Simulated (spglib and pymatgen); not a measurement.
## MoPd2 structure problem

MoPd2: orthorhombic, a = 2.7471 Å, b = 3.9441 Å, c = 8.2276 Å, α = 90.00°, β = 90.00°, γ = 90.00°.

Give the spacings of the planes (2 -1 1) and (120) and the angle between them.

d(2 -1 1) = 1.281 Å, d(120) = 1.602 Å, angle between normals 73.7°; both lie in the zone [-2 1 5].

Give the spacings of the planes (-1 3 -2) and (2 0 -1) and the angle between them.

d(-1 3 -2) = 1.139 Å, d(2 0 -1) = 1.355 Å, angle between normals 111.3°; both lie in the zone [-3 -5 -6].

Compute d for (011) and (031) and their interplanar angle.

d(011) = 3.557 Å, d(031) = 1.298 Å, angle between normals 16.5°; both lie in the zone [-1 0 0].

Structure: Materials Project mp-1206704, relaxed with DFT. (spglib and pymatgen; tolerance 0.01 Å.)
